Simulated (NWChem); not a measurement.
System meant: CH6OSeSi; SMILES CO[SiH2][SeH]

Here is an NWChem input.

```
start job
memory heap 200 mb stack 900 mb global 1100 mb
geometry units angstroms noautoz
  Si     1.136984     0.686233     0.159029
  Se     0.349007    -1.434726     0.502814
  O      0.014910     1.870179     0.454402
  C     -1.222269     1.992246    -0.191910
  H      2.223482     0.903585     1.145151
  H      1.619365     0.760258    -1.253458
  H     -0.120307    -1.572287    -0.884617
  H     -1.847700     1.092294    -0.049832
  H     -1.758327     2.853104     0.234645
  H     -1.106550     2.165951    -1.278017
end
basis spherical
  * library def2-svp
end
dft
  xc pbe0
  iterations 4
  mulliken
end
task dft energy
```

End of the output:

```
    Atom       Charge   Shell Charges
 -----------   ------   -------------------------------------------------------
    1 Si  14    13.59   2.00  1.93  0.66  0.34  5.81  1.25  1.10  0.49
    2 Se  34    34.07   2.00  2.00  1.95  1.07  0.65  5.99  5.80  2.07  2.46  7.83  2.04  0.21
    3 O    8     8.27   1.97  0.90  0.59  2.75  2.03  0.02
    4 C    6     5.95   1.96  0.57  0.31  1.83  1.14  0.13
    5 H    1     1.08   0.64  0.42  0.02
    6 H    1     1.10   0.64  0.43  0.02
    7 H    1     1.00   0.59  0.34  0.07
    8 H    1     0.99   0.65  0.27  0.07
    9 H    1     0.97   0.65  0.26  0.06
   10 H    1     0.99   0.65  0.27  0.06

 center of mass
 --------------
 x =  -0.00495180 y =  -0.29823809 z =   0.04636051

 moments of inertia (a.u.)
 ------------------
        1109.309281287648          -0.000000000000          -0.000000000000
          -0.000000000000         241.548636297552          -0.000000000000
          -0.000000000000          -0.000000000000        1281.939069446627

     Multipole analysis of the density
     ---------------------------------

     L   x y z        total         alpha         beta         nuclear
     -   - - -        -----         -----         ----         -------
     0   0 0 0      0.000000    -34.000000    -34.000000     68.000000

     1   1 0 0     -0.300768     -0.150384     -0.150384     -0.000000
     1   0 1 0      0.255051      0.127525      0.127525     -0.000000
     1   0 0 1     -0.533241     -0.266621     -0.266621      0.000000

     2   2 0 0    -32.774638    -80.078362    -80.078362    127.382086
     2   1 1 0     -1.383071      8.124004      8.124004    -17.631078
     2   1 0 1      1.105011     -0.663945     -0.663945      2.432900
     2   0 2 0    -34.558663   -291.195645   -291.195645    547.832628
     2   0 1 1     -0.703399      0.296293      0.296293     -1.295985
     2   0 0 2    -33.331163    -30.923908    -30.923908     28.516653

 ------------------------------------------------------------------------
 dft energy failed                                                                                  0
 ------------------------------------------------------------------------
 ------------------------------------------------------------------------
  current input line :
    23: task dft energy
 ------------------------------------------------------------------------
 ------------------------------------------------------------------------
 This type of error is most commonly associated with calculations not reaching convergence criteria
 ------------------------------------------------------------------------
 For more information see the NWChem manual at https://nwchemgit.github.io

0:dft energy failed:Received an Error in Communication
```

Question: Can this run be used? If not, why, and what is the fix?

Answer: Convergence was not reached. Cause: the SCF was allowed too few iterations. This input runs:
```
start job
memory heap 200 mb stack 900 mb global 1100 mb
geometry units angstroms noautoz
  Si     1.136984     0.686233     0.159029
  Se     0.349007    -1.434726     0.502814
  O      0.014910     1.870179     0.454402
  C     -1.222269     1.992246    -0.191910
  H      2.223482     0.903585     1.145151
  H      1.619365     0.760258    -1.253458
  H     -0.120307    -1.572287    -0.884617
  H     -1.847700     1.092294    -0.049832
  H     -1.758327     2.853104     0.234645
  H     -1.106550     2.165951    -1.278017
end
basis spherical
  Si library def2-svp
  Se library def2-svp
  O library def2-svp
  C library def2-svp
  H library def2-svp
end
dft
  xc pbe0
  iterations 150
  mulliken
end
task dft energy
```
It converges to -2807.02310 Ha (PBE0/def2-SVP).
